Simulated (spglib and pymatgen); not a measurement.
```
CELL_PARAMETERS angstrom
      5.69307     0.00000     0.00000
     -2.84653     4.93034     0.00000
      0.00000     0.00000     9.17066
ATOMIC_POSITIONS crystal
  Tb 0.00000 0.00000 0.00000
  Mn 0.50000 0.00000 0.75320
  Mn 0.50000 0.00000 0.24680
  Mn 0.50000 0.50000 0.75320
  Mn 0.50000 0.50000 0.24680
  Mn 0.00000 0.50000 0.75320
  Mn 0.00000 0.50000 0.24680
  Sn 0.33333 0.66667 0.00000
  Sn 0.66667 0.33333 0.00000
  Sn 0.33333 0.66667 0.50000
  Sn 0.66667 0.33333 0.50000
  Sn 0.00000 0.00000 0.66404
  Sn 0.00000 0.00000 0.33596
```

### Question
Compute the reciprocal basis b1, b2, b3 (a_i·b_j = 2π δ_ij).

### Answer
rows in 1/Å:
```
1.1037  0.6372  0.0000
0.0000  1.2744  0.0000
0.0000  0.0000  0.6851
```

Zone volume 0.9636 Å⁻³.

### Question
How many irreducible k-points remain of a Γ-centred 5×5×3 mesh, with time reversal?

### Answer
10 of 75.

The structure is the DFT-relaxed one (GGA, GGA+U or r2SCAN) of Materials Project entry mp-20780. Worked out with spglib and pymatgen to 0.01 Å.
